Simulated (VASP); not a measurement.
## InBiTe2 with LDA: from relaxation to properties

Wanted: the relaxed cell of InBiTe2 and its properties. The steps: rough relaxation of the start cell, relaxing cell and atoms (LDA), density, ELF and potential (LDA), band structure (LDA) and density of states (LDA). The cell is invented: it takes the structure of a Materials Project entry for BiTe (space group 166 there), with some of its atoms replaced by other elements, volume scaled by an estimate. It may not be a known or stable phase. The atoms of the start are displaced at random from the sites of a P2/m cell.

Program: VASP 6.6.1. Level of theory: LDA; plane waves and PAW (Bi_d, Te, In_d); invented cell. Results are calculated unless marked as measured.

### Step 1. The starting structure

Before any relaxation, the start is as follows. Symmetry: P1, No. 1, triclinic system. Conventional cell: a = 4.340 Å, b = 4.846 Å, c = 6.506 Å, α = 90.00°, β = 99.48°, γ = 90.00°. Nearest to Bi lie 6 Te at 3.24 to 3.26 Å. Nearest to Te lie 4 Bi at 3.24 to 3.26 Å and 2 In at 3.24 to 3.26 Å. Nearest to Te lie 4 In at 3.23 to 3.27 Å and 2 Bi at 3.24 to 3.26 Å. Nearest to In lie 6 Te at 3.23 to 3.27 Å. It derives from BiTe. it takes the structure of a Materials Project entry for BiTe (space group 166 there), with some of its atoms replaced by other elements, volume scaled by an estimate. Farther neighbours and most contacts between anions are not listed.

Structure file:

```cif
data_structure
_symmetry_space_group_name_H-M 'P1'
_symmetry_Int_Tables_number 1
_cell_length_a 4.3402
_cell_length_b 4.8463
_cell_length_c 6.5057
_cell_angle_alpha 90.000
_cell_angle_beta 99.477
_cell_angle_gamma 90.000
_cell_volume 134.97
loop_
_atom_site_label
_atom_site_type_symbol
_atom_site_symmetry_multiplicity
_atom_site_Wyckoff_symbol
_atom_site_fract_x
_atom_site_fract_y
_atom_site_fract_z
_atom_site_occupancy
Bi1 Bi 1 a 0.00055 0.99818 0.49998 1
Te1 Te 1 a 0.49872 0.49687 0.50107 1
Te2 Te 1 a 0.99713 0.99961 0.99815 1
In1 In 1 a 0.50394 0.50050 0.00025 1
```

### Step 2. Rough relaxation of the start cell

The start is only an estimate, so a cheap relaxation brings it near a minimum before any careful run. LDA, the lowest rung, knows the local density alone.

Contents of INCAR:

```
SYSTEM = InBiTe2
PREC = Normal
ENCUT = 400
EDIFF = 1E-05
NELM = 60
ISMEAR = 0
SIGMA = 0.05
LREAL = .FALSE.
ALGO = Fast
GGA = CA
NBANDS = 26
LORBIT = 11
LWAVE = .FALSE.
LCHARG = .FALSE.
KPAR = 2
IBRION = 2
NSW = 40
ISIF = 3
EDIFFG = -0.04
```

Contents of POSCAR:

```
InBiTe2
1.0
    4.3401800000      0.0000000000      0.0000000000
    0.0000000000      4.8462790000      0.0000000000
   -1.0712150000      0.0000000000      6.4168590000
Bi Te In
1 2 1
Direct
    0.0005470000     -0.0018250000      0.4999750000
    0.4987170000      0.4968730000      0.5010680000
   -0.0028710000     -0.0003940000     -0.0018500000
    0.5039430000      0.5005030000      0.0002480000
```

Contents of KPOINTS:

```
Automatic mesh
0
Gamma
4 4 3
0 0 0
```

PAW data sets: Bi_d, Te and In_d (LDA family, release 64).

Run with:

```console
mpirun -np 2 vasp_std
```

Log:

```text
[banner, memory and clock lines left out]
running    2 mpi-ranks, on    1 nodes
 distrk:  each k-point on    1 cores,    2 groups
 distr:  one band on    1 cores,    1 groups

 POSCAR found type information on POSCAR BiTeIn
 POSCAR found :  3 types and       4 ions
 LDA part: xc-table for (Slater(with rela. corr.)+CA(PZ))
 , standard interpolation
 POSCAR, INCAR and KPOINTS ok, starting setup
 FFT: planning ... GRIDC
 FFT: planning ... GRID_SOFT
 FFT: planning ... GRID
 WAVECAR not read
 entering main loop
       N       E                     dE             d eps       ncg     rms          rms(c)
DAV:   1     0.314142354129E+03    0.31414E+03   -0.15949E+04  1352   0.131E+03
DAV:   2     0.154399338773E+02   -0.29870E+03   -0.29353E+03  1422   0.355E+02
DAV:   3    -0.148011486832E+02   -0.30241E+02   -0.29697E+02  1730   0.130E+02
DAV:   4    -0.160580289587E+02   -0.12569E+01   -0.12504E+01  1714   0.286E+01
DAV:   5    -0.161069113172E+02   -0.48882E-01   -0.48876E-01  1996   0.531E+00    0.626E+00
RMM:   6    -0.158546218667E+02    0.25229E+00   -0.41626E-01  1363   0.363E+00    0.390E+00
RMM:   7    -0.158310444294E+02    0.23577E-01   -0.63778E-02  1485   0.208E+00    0.215E+00
RMM:   8    -0.158273750052E+02    0.36694E-02   -0.33014E-02  1493   0.107E+00    0.273E-01
RMM:   9    -0.158268121070E+02    0.56290E-03   -0.55709E-03  1592   0.735E-01    0.103E-01
RMM:  10    -0.158269150200E+02   -0.10291E-03   -0.21824E-03  1986   0.312E-01    0.887E-02
RMM:  11    -0.158269157394E+02   -0.71938E-06   -0.22318E-04  1689   0.108E-01    0.687E-02
RMM:  12    -0.158269121496E+02    0.35898E-05   -0.57104E-05  1191   0.617E-02
   1 F= -.15826912E+02 E0= -.15823392E+02  d E =-.158269E+02
 curvature:   0.00 expect dE= 0.000E+00 dE for cont linesearch  0.000E+00
 trial: gam= 0.00000 g(F)=  0.123E-03 g(S)=  0.623E+00 ort = 0.000E+00 (trialstep = 0.100E+01)
 search vector abs. value=  0.623E+00
 bond charge predicted
       N       E                     dE             d eps       ncg     rms          rms(c)
DAV:   1    -0.237430262770E+02   -0.79161E+01   -0.19042E+02  1658   0.150E+02    0.180E+01
RMM:   2    -0.169266746056E+02    0.68164E+01   -0.18807E+01  1461   0.490E+01    0.593E+00
RMM:   3    -0.160400545557E+02    0.88662E+00   -0.42777E+00  1428   0.154E+01    0.158E+00
RMM:   4    -0.160784255062E+02   -0.38371E-01   -0.96368E-01  1693   0.770E+00    0.158E+00
RMM:   5    -0.160904768161E+02   -0.12051E-01   -0.15755E-01  1724   0.369E+00    0.156E+00
RMM:   6    -0.160951661054E+02   -0.46893E-02   -0.58946E-02  1878   0.198E+00    0.130E+00
RMM:   7    -0.160967552586E+02   -0.15892E-02   -0.14510E-02  1509   0.973E-01    0.808E-01
RMM:   8    -0.160961296380E+02    0.62562E-03   -0.87851E-03  1738   0.906E-01    0.291E-01
RMM:   9    -0.160963386564E+02   -0.20902E-03   -0.19485E-03  1846   0.319E-01    0.316E-01
RMM:  10    -0.160963582026E+02   -0.19546E-04   -0.41784E-04  1688   0.154E-01    0.200E-01
RMM:  11    -0.160963183505E+02    0.39852E-04   -0.13714E-04  1497   0.106E-01    0.106E-01
RMM:  12    -0.160962877855E+02    0.30565E-04   -0.77355E-05  1280   0.876E-02    0.184E-01
RMM:  13    -0.160962831842E+02    0.46013E-05   -0.21234E-05   869   0.370E-02
   2 F= -.16096283E+02 E0= -.16095329E+02  d E =-.269371E+00
[... from here on, the cycles between the ionic steps are left out ...]
   3 F= -.16111334E+02 E0= -.16110371E+02  d E =-.284422E+00
   4 F= -.16111258E+02 E0= -.16110293E+02  d E =-.284346E+00
   5 F= -.16143197E+02 E0= -.16142212E+02  d E =-.319382E-01
   6 F= -.16151026E+02 E0= -.16149701E+02  d E =-.397677E-01
   7 F= -.16167720E+02 E0= -.16166236E+02  d E =-.166941E-01
   8 F= -.16189250E+02 E0= -.16187277E+02  d E =-.382237E-01
   9 F= -.16204593E+02 E0= -.16202452E+02  d E =-.153427E-01
 trial-energy change:   -0.015343  1 .order   -0.014992   -0.022670   -0.007315
 step:   0.8183(harm=  0.8631)  dis= 0.00083  next Energy=   -16.206077 (dE=-0.168E-01)
 bond charge predicted
       N       E                     dE             d eps       ncg     rms          rms(c)
DAV:   1    -0.162229186634E+02   -0.18327E-01   -0.51879E-01  1666   0.773E+00    0.721E-01
RMM:   2    -0.162099751017E+02    0.12944E-01   -0.25787E-02  1413   0.173E+00    0.306E-01
RMM:   3    -0.162063820588E+02    0.35930E-02   -0.10386E-02  1391   0.938E-01    0.820E-02
RMM:   4    -0.162063467206E+02    0.35338E-04   -0.22801E-03  1653   0.360E-01    0.506E-02
RMM:   5    -0.162063702618E+02   -0.23541E-04   -0.42268E-04  1758   0.176E-01    0.434E-02
RMM:   6    -0.162063756588E+02   -0.53970E-05   -0.97476E-05  1377   0.900E-02
  10 F= -.16206376E+02 E0= -.16204162E+02  d E =-.171258E-01
 curvature:  -0.49 expect dE=-0.206E-03 dE for cont linesearch -0.128E-03
 trial: gam=-0.07660 g(F)=  0.448E-04 g(S)=  0.378E-03 ort = 0.343E-02 (trialstep = 0.631E+00)
 search vector abs. value=  0.160E-03
 reached required accuracy - stopping structural energy minimisation
```

It took 45 s on 2 MPI ranks of AMD EPYC 9R45, shared host; peak memory 0.32 GiB; 89 s of CPU time.

Lines that name or quote the potential files are left out of all logs, and their timing lines are given in words.

From OUTCAR (step 2):

```text
ion  position               nearest neighbor table
   1  0.001  0.998  0.500-   2 3.24   3 3.24   2 3.25   2 3.25   3 3.26   2 3.26
   2  0.499  0.497  0.501-   1 3.24   4 3.24   1 3.25   1 3.25   4 3.26   1 3.26
   3  0.997  1.000  0.998-   4 3.23   4 3.24   1 3.24   1 3.26   4 3.27   4 3.27
   4  0.504  0.501  0.000-   3 3.23   3 3.24   2 3.24   2 3.26   3 3.27   3 3.27

  LATTYP: Found a simple monoclinic cell.
 ALAT       =     4.3401800000
 B/A-ratio  =     1.1166078365
 C/A-ratio  =     1.4989372825
 COS(beta)  =    -0.1646589881

 Subroutine GETGRP returns: Found  1 space group operations
 (whereof  1 operations were pure point group operations)

The static configuration has the point symmetry C_1 .

 Found     26 irreducible k-points:

   k-points           NKPTS =     26   k-points in BZ     NKDIM =     26   number of bands    NBANDS=     26

   dimension x,y,z NGX =    24 NGY =   24 NGZ =   32
   dimension x,y,z NGXF=    48 NGYF=   48 NGZF=   64

   ENCUT  =  400.0 eV  29.40 Ry    5.42 a.u.   7.08  7.90 10.61*2*pi/ulx,y,z

   NELECT =      40.0000    total number of electrons

 k-points in reciprocal lattice and weights: Automatic mesh
   0.00000000  0.00000000  0.00000000       0.021
   0.25000000  0.00000000  0.00000000       0.042
   0.50000000  0.00000000  0.00000000       0.021
   0.00000000  0.25000000  0.00000000       0.042
   0.25000000  0.25000000  0.00000000       0.042
  -0.25000000  0.25000000 -0.00000000       0.042
   0.50000000  0.25000000  0.00000000       0.042
   0.00000000  0.50000000  0.00000000       0.021
   0.25000000  0.50000000  0.00000000       0.042
[...]
0.50000000  0.50000000  0.33333333       0.042
  -0.25000000  0.50000000  0.33333333       0.042

 average (electrostatic) potential at core
       1-104.5881       2 -88.5021       3 -88.6280       4 -93.6709

 E-fermi :   6.9355

 k-point     1 :       0.0000    0.0000    0.0000
  band No.  band energies     occupation
    ...
     16       2.9958      2.00000
     17       3.6984      2.00000
     18       4.6359      2.00000
     19       5.0226      2.00000
     20       5.0543      2.00000
     21       9.2237      0.00000
     22       9.7503      0.00000
     23       9.7599      0.00000
     24      10.7049      0.00000
     25      11.8864      0.00000
    ...

 k-point     2 :       0.2500    0.0000    0.0000
  band No.  band energies     occupation
    ...
     16       3.5005      2.00000
     17       3.8646      2.00000
     18       4.1013      2.00000
     19       5.3551      2.00000
     20       6.5633      2.00000
     21       7.9433      0.00000
     22       8.0463      0.00000
     23      10.3779      0.00000
     24      10.6231      0.00000
     25      10.9033      0.00000
    ...

 k-point     3 :       0.5000    0.0000    0.0000
  band No.  band energies     occupation
    ...
     16       3.2749      2.00000
     17       4.8186      2.00000
     18       4.9497      2.00000
     19       5.1248      2.00000
     20       5.8067      2.00000
     21       7.0147      0.02499
     22       8.4129      0.00000
     23       8.9395      0.00000
     24       9.4268      0.00000
     25      10.9123      0.00000
    ...

  Total       -0.1345740     -0.0986763     -0.0295543     -0.0000831      0.0004596      0.0360922
  in kB       -1.7516435     -1.2843918     -0.3846844     -0.0010811      0.0059822      0.4697832
  external PRESSURE =      -1.1402399 kB  Pullay stress =       0.0000000 kB

  energy-cutoff  :      400.00
  volume of cell :      123.09
      direct lattice vectors                 reciprocal lattice vectors
     4.456559767  0.000011584  0.361471243     0.222654535 -0.000000577  0.021375850
     0.000028709  4.481714318 -0.000177981    -0.000001293  0.223128904  0.000008794
    -0.587090678 -0.000244407  6.115237541    -0.013161093  0.000006528  0.162262421

 POSITION                                       TOTAL-FORCE (eV/Angst)
 -----------------------------------------------------------------------------------
      4.16195      4.47014      3.41663        -0.001975      0.007368      0.001668
      1.93332      2.23314      3.23412        -0.003451     -0.010004      0.021170
      4.45614      4.47887      0.36134         0.004532      0.004614     -0.012083
      2.23309      2.24108      0.18373         0.000895     -0.001979     -0.010754
 -----------------------------------------------------------------------------------
    total drift:                                0.012349      0.001525      0.009670

  FREE ENERGIE OF THE ION-ELECTRON SYSTEM (eV)
  ---------------------------------------------------
  free  energy   TOTEN  =       -16.2063756588 eV

  energy  without entropy=      -16.2019478952  energy(sigma->0) =      -16.20416178

 reached required accuracy - stopping structural energy minimisation

 total charge
# of ion       s       p       d       tot
------------------------------------------
    1        1.574   1.230   9.935  12.739
    2        1.404   1.947   0.042   3.393
    3        1.395   1.951   0.033   3.379
    4        1.039   0.437   9.862  11.338
--------------------------------------------------
tot          5.412   5.565  19.872  30.849

[... 3 further parts left out ...]
```

CONTCAR:

```
InBiTe2
   1.00000000000000
     4.4565597672155750    0.0000115838899397    0.3614712426330901
     0.0000287086611612    4.4817143177325542   -0.0001779808897837
    -0.5870906778578691   -0.0002444073512204    6.1152375405518171
  Bi              Te              In
     1     2     1
Direct
     0.9997075021146103    0.9974423296103780    0.4996444368274992
     0.4995923137689065    0.4983045368033599    0.4993454420635046
     0.9999015134403831    0.9993624093051204    0.0000136070763384
     0.5011346706760971    0.5000477242811477    0.0004375140326552
```

The k-mesh is coarse for a metal. This relaxation is a rough one on cheap settings, only to bring the start near its minimum. After so large a change of volume the plane waves of the start cell no longer fit, so the final stress carries a basis-set error.

Relaxation path:

| step | energy less that of the first step (eV) | largest force (eV/Å) | pressure (GPa) | volume (Å³) |
| --- | --- | --- | --- | --- |
| 1 | 0.0000 | 0.0293 | -4.48 | 134.97 |
| 2 | -0.2694 | 0.0616 | 2.08 | 117.29 |
| 3 | -0.2844 | 0.0542 | 0.74 | 120.11 |
| 4 | -0.2843 | 0.0535 | 0.55 | 120.42 |
| 5 | -0.3163 | 0.0435 | 0.39 | 121.19 |
| 6 | -0.3241 | 0.0303 | 0.33 | 122.08 |
| 7 | -0.3408 | 0.0201 | 0.00 | 122.95 |
| 8 | -0.3623 | 0.0297 | -0.95 | 125.43 |
| 9 | -0.3777 | 0.0258 | -0.30 | 123.76 |
| 10 | -0.3795 | 0.0237 | -0.11 | 123.09 |

| cell as run | before | after | change |
| --- | --- | --- | --- |
| a (Å) | 4.340 | 4.471 | +3.0 % |
| b (Å) | 4.846 | 4.482 | -7.5 % |
| c (Å) | 6.506 | 6.143 | -5.6 % |
| β (°) | 99.48 | 90.85 | -8.7 % |
| volume (Å³/atom) | 33.74 | 30.77 | -8.8 % |

The atoms that moved most (Å, as changes of fractional coordinates times the final cell):

| atom | dx | dy | dz | length |
| --- | --- | --- | --- | --- |
| Te3 | 0.011 | -0.001 | 0.012 | 0.017 |
| Te2 | 0.005 | 0.006 | -0.010 | 0.013 |
| In4 | -0.013 | -0.002 | 0.000 | 0.013 |
| Bi1 | -0.004 | -0.003 | -0.002 | 0.005 |

Final coordinates:

```xyz
4
Lattice="4.4566 0.0000 0.3615 0.0000 4.4817 -0.0002 -0.5871 -0.0002 6.1152" Properties=species:S:1:pos:R:3 pbc="T T T"
Bi   -0.2946   -0.0116    3.0553
Te    1.9333    2.2331    3.2341
Te   -0.0004   -0.0029    0.0000
In    2.2331    2.2411    0.1837
```

This step gave:

| Item | Value |
| --- | --- |
| electrons | 40 |
| bands | 26 |
| irreducible k-points | 26 |
| symmetry operations | 1 |
| free energy (TOTEN) | -16.21 eV |
| energy at zero smearing | -16.20 eV |
| Fermi energy | 6.936 eV |
| pressure | -0.1140 GPa |
| metallic | yes |
| SCF cycles over all ionic steps | 86 |

It ends with a largest force of 0.024 eV/Å and a pressure of -0.11 GPa.

[end of part 1 of 4]

[Lines on the potential files, build, host, timing and source positions are cut from VASP's logs without a mark.]

[Logs are printed without paths, hosts, clocks, repeated set-up lines and the standing remarks that a program may print on its own settings, such as how far it seeks lower states.]

[Hosts, paths, dates, database ids (printed as entryN), source tags and the programs' standing remarks are cut or masked in the printed files.]

[A measured line is paired with the nearest computed mode of its activity, which favours agreement.]

[In band tables of VASP the shares of atoms and orbitals are scaled to a sum of 1 inside the atoms' spheres.]
